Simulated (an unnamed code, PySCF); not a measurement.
Gas-phase reaction (SMILES): C[O][Ge]([Br])([Br])[Br] + F (HF) → [F][Ge]([Br])([Br])[Br] [tribromo(fluoro)germane] + CO (CH4O) [methanol]; hydrogen fluoride cleaves one Ge-O bond, a model of a ligand-exchange step.

Each molecule is optimised on its own at B3LYP-D3(BJ)/def2-TZVP (unnamed code), one conformer each, not searched for the lowest. Cores are frozen in the correlated levels unless marked. Spin-orbit coupling is left out. Frozen are the shells of the preceding noble gas and the d and f shells that filled before the atom's block. Non-relativistic. CBS(X,Y): correlation extrapolated as X^-3; Hartree-Fock from the larger set. Thermal terms are rigid-rotor harmonic-oscillator values from B3LYP-D3(BJ) frequencies (unnamed code or PySCF) at 298.15 K and 1 atm. 1 Eh = 627.5095 kcal/mol.

| species | E, CCSD(T)/CBS(cc-pVTZ,cc-pVQZ) (unnamed code) (Eh) | E, PBE/def2-TZVPD (unnamed code) (Eh) | H - E (Eh) |
|---|---|---|---|
| C[O][Ge]([Br])([Br])[Br] | -9908.75079 | -9913.20202 | 0.05567 |
| F (HF) | -100.39146 | -100.39521 | 0.01259 |
| [F][Ge]([Br])([Br])[Br] | -9893.53796 | -9897.97316 | 0.01374 |
| CO (CH4O) | -115.60979 | -115.63215 | 0.05533 |

Problem. Work out ΔE and ΔH at 298.15 K at the first level, then ΔH at the second.

Solution. 
1. ΔE = [(-9893.53796) + (-115.60979)] - [(-9908.75079) + (-100.39146)] = -0.00550 Eh = -3.5 kcal/mol at CCSD(T)/CBS(cc-pVTZ,cc-pVQZ).
2. The terms H - E add up to 0.00081 Eh, so ΔH = (-0.00550 + (0.00081))×627.5095 = -2.9 kcal/mol.
3. At PBE/def2-TZVPD the same steps give ΔE = -5.1 and ΔH = -4.6 kcal/mol, a shift of -1.7 from the first level.
4. These values are not checked against measurement here, since the tables used lack a sound gas-phase enthalpy of formation for at least one species.
